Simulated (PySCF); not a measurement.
A structure optimised at PBE-D3(BJ)/def2-SVP, used in a PySCF frequency run:

```
Si
F 1 1.6264
F 1 1.6264 2 106.26
C 1 1.8510 2 110.89 3 -120.58
H 4 1.1076 1 110.33 2 -61.16
H 4 1.1076 5 108.50 1 120.98
H 4 1.1087 5 108.75 6 118.13
Br 1 2.2164 2 108.12 3 115.87
```
Charge 0, spin multiplicity 1.

### Question
Write its SMILES, formula and point group.

### Answer
C[Si](F)(F)Br, CH3BrF2Si, Cs

### Question
What are its rotational constants (standard atomic weights)?

### Answer
3.5938, 1.4702, 1.4337 GHz
